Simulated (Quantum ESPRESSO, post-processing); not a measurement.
# Complex bands of CsGeF3 (cubic perovskite type) under compression and tension, part 4 of 4

Wanted: energy, gap and decay constants of CsGeF3 (cubic perovskite type) over a range of lattice constants.

Quantum ESPRESSO 7.5; plane-wave DFT, PBE, GBRV ultrasoft pseudopotentials.

So far. Step 6 (SCF with pw.x, a = 4.549 Å): The run needed 9 iterations to bring the estimated error under 1e-09 Ry.

The structure was built from a prototype and need not be the compound's stable phase.

**10. Self-consistent run, a = 4.822 Å**

The input, a4.scf.in:

```
&control
  prefix = 'a4.scf'
  outdir = './out'
  pseudo_dir = './pseudo'
  calculation = 'scf'
  tprnfor = .true.
/
&system
  ibrav = 0
  nat = 5
  ntyp = 3
  ecutwfc = 40
  ecutrho = 200
  occupations = 'fixed'
  nbnd = 26
/
&electrons
  conv_thr = 1e-09
  mixing_beta = 0.6
  electron_maxstep = 120
/
ATOMIC_SPECIES
  Cs  132.9055  cs_pbe_v1.uspp.F.UPF
  F   18.9984  f_pbe_v1.4.uspp.F.UPF
  Ge  72.6300  ge_pbe_v1.4.uspp.F.UPF
CELL_PARAMETERS angstrom
  4.82200000000000 0.00000000000000 0.00000000000000
  0.00000000000000 4.82200000000000 0.00000000000000
  0.00000000000000 0.00000000000000 4.82200000000000
ATOMIC_POSITIONS crystal
  Cs  0.000000000000 0.000000000000 0.000000000000
  F   0.500000000000 0.500000000000 0.000000000000
  Ge  0.500000000000 0.500000000000 0.500000000000
  F   0.500000000000 0.000000000000 0.500000000000
  F   0.000000000000 0.500000000000 0.500000000000
K_POINTS automatic
  6 6 6 0 0 0
```

Run with:

```sh
$ OMP_NUM_THREADS=1 mpirun -n 2 pw.x -nk 2 -in a4.scf.in > a4.scf.out
```

What it wrote:

```text
[banner, memory and clock lines left out]
Program PWSCF v.7.5 starts
[...]
Message from routine setup:
[...]
number of electrons       =        44.00
     number of Kohn-Sham states=           26
     kinetic-energy cutoff     =      40.0000  Ry
     charge density cutoff     =     200.0000  Ry
[...]
number of k points=    20
[...]
Dense  grid:    36137 G-vectors     FFT dimensions: (  45,  45,  45)
[...]
Starting wfcs are   34 randomized atomic wfcs
[...]
estimated scf accuracy    <       0.81337371 Ry
[...]
estimated scf accuracy    <       0.96629580 Ry
[...]
estimated scf accuracy    <       0.01124330 Ry
[...]
estimated scf accuracy    <       0.00102985 Ry
[...]
estimated scf accuracy    <       0.00004351 Ry
[...]
estimated scf accuracy    <       0.00000444 Ry
[...]
estimated scf accuracy    <       0.00000019 Ry
[...]
estimated scf accuracy    <       0.00000003 Ry
[...]
estimated scf accuracy    <          9.0E-09 Ry
[...]
highest occupied, lowest unoccupied level (ev):     3.1757    5.7742
!    total energy              =    -422.92626356 Ry
     estimated scf accuracy    <          6.0E-10 Ry
[...]
one-electron contribution =    -261.30060455 Ry
     hartree contribution      =     158.09361364 Ry
     xc contribution           =    -116.37073037 Ry
     ewald contribution        =    -203.34854228 Ry
     convergence has been achieved in  10 iterations
[...]
Total force =     0.000000     Total SCF correction =     0.000000
[...]
```

Elapsed: 10 s, on 2 MPI ranks of Intel Xeon 6975P-C (Granite Rapids), shared host; peak memory 0.26 GiB; 20 s of CPU time.

This step gave:

```
free energy                          : -5754.2050 eV
valence top, on the run's zero       : 3.176 eV
conduction bottom, on the run's zero : 5.774 eV
gap by band count                    : 2.598 eV
```

**11. Complex bands with pwcond.x, a = 4.822 Å**

The input, a4.cbs.in:

```
&inputcond
  outdir = './out'
  prefixl = 'a4.scf'
  band_file = 'a4.cbs'
  ikind = 0
  ewind = 4.0
  epsproj = 1e-05
  nz1 = 7
  energy0 = 9.45
  denergy = -0.35
/
3
  0.00000000 0.00000000 1.00000000
  0.50000000 0.00000000 1.00000000
  0.50000000 0.50000000 1.00000000
31
```

Run with:

```sh
$ OMP_NUM_THREADS=1 mpirun -n 2 pwcond.x -in a4.cbs.in > a4.cbs.out
```

What it wrote:

```text
[banner, memory and clock lines left out]
Program PWCOND v.7.5 starts
[citation notice left out]

[...]
./out/a4.scf.save/

     IMPORTANT: XC functional enforced from input :
     Exchange-correlation= PBE
                           (   1   4   3   4   0   0   0)
     Any further DFT definition will be discarded
     Please, verify this is what you really want

     Check: negative core charge=   -0.000001
     Reading collected, re-writing distributed wavefunctions

===== INPUT FILE containing the left lead =====

     GEOMETRY:

[...]
Left moving states:
   k1(2pi/a)   k2(2pi/a)   E-Ef (eV)
[... further energies and points left out ...]
---  E-Ef =   -0.7000000  k =    0.5000000   0.5000000
---  ie =         30  ik =          3
 Nchannels of the left tip =            1
 Right moving states:
   k1(2pi/a)   k2(2pi/a)   E-Ef (eV)
   0.1632539  -0.0000000  -0.7000000
 Left moving states:
   k1(2pi/a)   k2(2pi/a)   E-Ef (eV)
  -0.1632539  -0.0000000  -0.7000000

---  E-Ef =   -1.0500000  k =    0.5000000   0.5000000
---  ie =         31  ik =          3
 Nchannels of the left tip =            0
 Right moving states:
   k1(2pi/a)   k2(2pi/a)   E-Ef (eV)
 Left moving states:
   k1(2pi/a)   k2(2pi/a)   E-Ef (eV)

[...]
```

Wall time 2.3 min (2 MPI ranks); peak memory 0.21 GiB.

Read from the output:

```
peak of the smallest κ at (1/2, 0) : 0.269 Å⁻¹
```

K across = (0, 0) in the cell's reciprocal vectors; values within 0.0025 1/Å of each other count once, columns are sorted by size at each energy, a dash where no further value was kept. The Im kz of the slowest decaying states by energy, zero at the highest filled level of the SCF mesh:

| energy (eV) | decay 1 (Å⁻¹) | decay 2 (Å⁻¹) | decay 3 (Å⁻¹) |
| --- | --- | --- | --- |
| -1.05 | 0.223 | 0.58 | 0.765 |
| -0.70 | 0.256 | 0.594 | 0.798 |
| -0.35 | 0.278 | 0.6 | 0.823 |
| 0.00 | 0.291 | 0.602 | 0.828 |
| 0.35 | 0.299 | 0.599 | 0.828 |
| 0.70 | 0.3 | 0.593 | 0.824 |
| 1.05 | 0.296 | 0.584 | 0.816 |
| 1.40 | 0.286 | 0.572 | 0.806 |
| 1.75 | 0.27 | 0.557 | 0.792 |
| 2.10 | 0.245 | 0.54 | 0.775 |
| 2.45 | 0.21 | 0.521 | 0.755 |
| 2.80 | 0.155 | 0.499 | 0.733 |
| 3.15 | 0.474 | 0.706 | 0.784 |
| 3.50 | 0.446 | 0.676 | 0.757 |
| 3.85 | 0.415 | 0.641 | 0.727 |
| 4.55 | 0.337 | 0.554 | 0.658 |
| 4.90 | 0.288 | 0.384 | 0.496 |
| 5.25 | 0.226 | 0.423 | 0.579 |
| 5.60 | 0.129 | 0.145 | 0.32 |
| 5.95 | 0.048 | 0.105 | 0.296 |
| 6.30 | 0.34 | 0.481 | 0.762 |
| 6.65 | 0.058 | 0.346 | 0.474 |
| 7.00 | 0.259 | 0.327 | 0.476 |
| 7.35 | 0.157 | 0.282 | 0.332 |
| 7.70 | 0.198 | 0.253 | 0.324 |
| 8.05 | 0.304 | 0.401 | 0.503 |
| 8.40 | 0.334 | 0.416 | 0.512 |
| 8.75 | 0.213 | 0.351 | 0.424 |
| 9.10 | 0.057 | 0.114 | 0.275 |
| 9.45 | 0.073 | 0.212 | 0.292 |

**12. The series side by side**

Energy, gap and decay by lattice constant:

| a (Å) | energy over the lowest (eV a cell) | gap on the mesh (eV) | slowest κ at mid-gap (1/Å) | at k across | peak of κ at the zone centre (1/Å) |
| --- | --- | --- | --- | --- | --- |
| 4.276 | 0.646 | 1.02 | 0.087 | (1/2, 1/2) | - |
| 4.413 | 0.153 | 1.57 | 0.131 | (1/2, 1/2) | - |
| 4.549 | 0.000 | 2.01 | 0.164 | (1/2, 1/2) | - |
| 4.686 | 0.091 | 2.35 | 0.187 | (1/2, 1/2) | - |
| 4.822 | 0.356 | 2.60 | 0.206 | (1/2, 1/2) | - |

**13. A check by hand**

Through 10 Å of barrier T ∝ exp(−2κd) is exp(−20 × 0.087) = 0.18 at a = 4.276 Å and exp(−20 × 0.206) = 0.016 at 4.822 Å, interfaces aside.

**14. Outcome**

| Quantity | Value |
| --- | --- |
| lattice constant of least energy | 4.560 Å |
| at a = 4.276 Å: gap, slowest decay at mid-gap | 1.02 eV, 0.087 1/Å |
| at a = 4.413 Å: gap, slowest decay at mid-gap | 1.57 eV, 0.131 1/Å |
| at a = 4.549 Å: gap, slowest decay at mid-gap | 2.01 eV, 0.164 1/Å |
| at a = 4.686 Å: gap, slowest decay at mid-gap | 2.35 eV, 0.187 1/Å |
| at a = 4.822 Å: gap, slowest decay at mid-gap | 2.60 eV, 0.206 1/Å |

**Reading.** At a = 4.549 Å, the point nearest the energy minimum, the gap is 2.01 eV and the slowest state decays with κ = 0.164 1/Å at mid-gap (PBE, GBRV ultrasoft). A third-order Birch-Murnaghan fit puts the least energy at a = 4.560 Å. As the lattice grows from 4.28 to 4.82 Å the gap rises (1.02 to 2.60 eV) and the slowest decay at mid-gap rises (0.087 to 0.206 1/Å). Of the three points across the current, the slowest decay belongs to (1/2, 1/2) throughout. In a two-band model κ at mid-gap is 0.5123 √(m* E_g/4) with m* in electron masses; the values here ask for m* of 0.11 to 0.25, while κ/E_g runs from 0.079 to 0.085 1/(Å eV). κ at mid-gap is interpolated between grid points. Where the gap is indirect this mass is a fitting number, not a band mass. The cubic structure is imposed; its stability was not tested, and many such compounds tilt or take other structures. Only three points across the current were solved, and the gap is that of the SCF mesh. A semilocal gap is too small, and so are decay constants deep inside it. Spin-orbit coupling is left out; depending on the atoms that carry the levels of interest, it can split and shift them by tens to hundreds of meV.

[Logs are printed without paths, hosts, clocks, repeated set-up lines and the standing remarks that a program may print on its own settings, such as how far it seeks lower states.]

[Hosts, paths, dates, database ids (printed as entryN), source tags and the programs' standing remarks are cut or masked in the printed files.]

[Maps of the electrostatic potential energy from the unnamed code leave out the sawtooth potential of an applied field or a dipole correction, so their vacuum need not be flat; planar profiles and work functions include it.]
